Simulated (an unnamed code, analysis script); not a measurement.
# FeI2 monolayer: energy and field at fixed moment, checked by hand

For a FeI2 monolayer, rebuild E(M) from the holding fields alone, and find where a free run should settle.

Main program and level: unnamed code; LDA, PAW set soft_1 (files made for PBE).

In doubt: warnings of the run leave room for a lower electronic state (step 2), so energies may not be the lowest and differences between runs may mislead.

### Step 1. The structure

The cell holds 3 atoms: 1 Fe and 2 I. Its edges and angles: a = 4.040 Å, b = 4.040 Å, c = 18.375 Å, α = 90.0°, β = 90.0°, γ = 120.0°. It derives from FeI2. One layer cut from the bulk crystal, 15 Å of vacuum. Vacuum lies along c.

### Step 2. One of the runs

File input.yaml:

```yaml
crystal:
  lattice:
    - [4.04, 0.0, 0.0]
    - [-2.02, 3.498743, 0.0]
    - [0.0, 0.0, 18.375]
  atoms:
    - { symbol: Fe, position: [0.0, 0.0, 0.5], spin: 0.571 }
    - { symbol: I, position: [0.666667, 0.333333, 0.591837] }
    - { symbol: I, position: [0.333333, 0.666667, 0.408163] }
magnetization:
  spin_polarized: true
  initial_magnetization: 0.571
  spin_locking: { lock_magnetization: hard }
kpoints:
  mp_grid: { grid: [15, 15, 1] }
hamiltonian:
  xc: lda
  pseudopotentials: { kind: paw, paw: { folder: soft_1 }, xc_functional: pbe }
scf:
  occupations: { method: fermi_dirac, width: 0.05 }
  max_iter: 120
  convergence: { dr2_threshold: 1.0e-08 }
  lower_state_search: "off"
basis:
  ecutwfc: 420.0
```

Launch:

```sh
> dft run input.yaml --threads 1 --pin off --max-ram 2560MiB --backend cpu --events-out ev --progress --plain --runs-dir out
```

Numbers of over 12 decimals in the logs are rounded to 6 here.

What it wrote:

```text
[...]
E_nonlocal   = 540.519381
  E_hartree    = 15630.424466
  E_xc         = -319.516474
  E_vxc        = -357.408214  (∫ρ·V_xc dr)
  E_paw        = -10576.059376  (= ΣΔE_a)
  E_vpaw       = -988.884801  (= ΣTr[D̂ρ^β])
  E_aug_tail   = -0.005913  (compensation charges beyond the density's cutoff)
  E_ewald      = 7547.464037
  E_core_change = 1.963917  (= ΣΔE_core)
  E_smearing   = -0.065247  (= −TS)
  E_closure    = 0.000000  (closes the sum)
  Σ components = -19130.190029   (vs F -19130.190029, Δ=0.00e0)
[key lines of the parts left out:]
SCF converged after 17 iterations
Magnetization: 0.5710 μB (25.2855 up, 24.7145 down)
Free energy (F): -19130.190029 eV
Fermi energy:    -0.266743 (↑ -0.386248, ↓ -0.147237) eV
```

It took 32 s on 1 thread of Arm Neoverse V2, shared host; peak memory 0.61 GiB.

### Step 3. The table

The runs differ in the fixed total moment M alone. Energies count from a run without spin. The field is B = (E_F↑ − E_F↓)/2μB.

| M (μB a cell) | E (meV a cell) | B (T) |
| --- | --- | --- |
| 0.571 | -32.70 | -2065 |
| 1.143 | ? | -4288 |
| 1.714 | -318.55 | -6195 |
| 2.286 | -546.79 | -7488 |
| 2.857 | -804.64 | -7920 |
| 3.429 | -1053.65 | -6831 |
| 4 | -1230.23 | 8067 |

Wanted: E at M = 1.143 μB.

### Step 4. The relation

Moving δN electrons from the down to the up channel costs (E_F↑ − E_F↓) δN and raises M by 2 μB δN, so dE/dM = (E_F↑ − E_F↓)/2μB = B, and one tesla is 0.05788 meV per μB. Between neighbours the trapezoid rule gives ΔE ≈ ½ (B₁ + B₂) ΔM × 0.05788:

| from M | to M | ΔE by the rule (meV) | ΔE of the runs (meV) |
| --- | --- | --- | --- |
| 0.571 | 1.143 | -105.16 | ? |
| 1.143 | 1.714 | -173.23 | ? |
| 1.714 | 2.286 | -226.52 | -228.24 |
| 2.286 | 2.857 | -254.63 | -257.85 |
| 2.857 | 3.429 | -244.20 | -249.01 |
| 3.429 | 4 | 20.42 | -176.58 |

So E(1.143) ≈ -32.70 + ½ × (-2065 + -4288) × 0.572 × 0.05788 = -137.9 meV.

### Step 5. Where the field vanishes

B changes sign from negative to positive between 3.429 and 4 μB, a minimum of E. Linear interpolation puts B = 0 at M = 3.429 + 6831 × 0.571 / 14898 = 3.69 μB.

### Step 6. Outcome

* predicted energy: -138 meV
* computed energy: -143 meV
* moment at B = 0, by hand and by a free run: 3.69 and 4.00 μB

In words: The rule predicts -137.9 meV, and the run gave -143.3 meV; the trapezoid rule takes B as linear between the points. A free run settled at 4.00 μB, against 3.69 μB by hand. Among the visible rows the rule misses from 3.429 to 4 μB: there B bends sharply or the runs change branch. Only parallel starts were used; spin–orbit coupling and spin fluctuations are left out. Energies are free energies at a smearing of 0.05 eV, and with partly filled levels differences shift, at times strongly, as the smearing goes to zero. The cell was taken as built, with atoms unrelaxed. In doubt: the program's search for lower states was switched off, so a lower magnetic state than those reached may exist.

[Logs and program files are shortened in this print: banners, set-up blocks, solver, clock and traceback lines can be left out without a mark of their own.]

[Logs are printed without paths, hosts, clocks, repeated set-up lines and the standing remarks that a program may print on its own settings, such as how far it seeks lower states.]

[Hosts, paths, dates, database ids (printed as entryN), source tags and the programs' standing remarks are cut or masked in the printed files.]
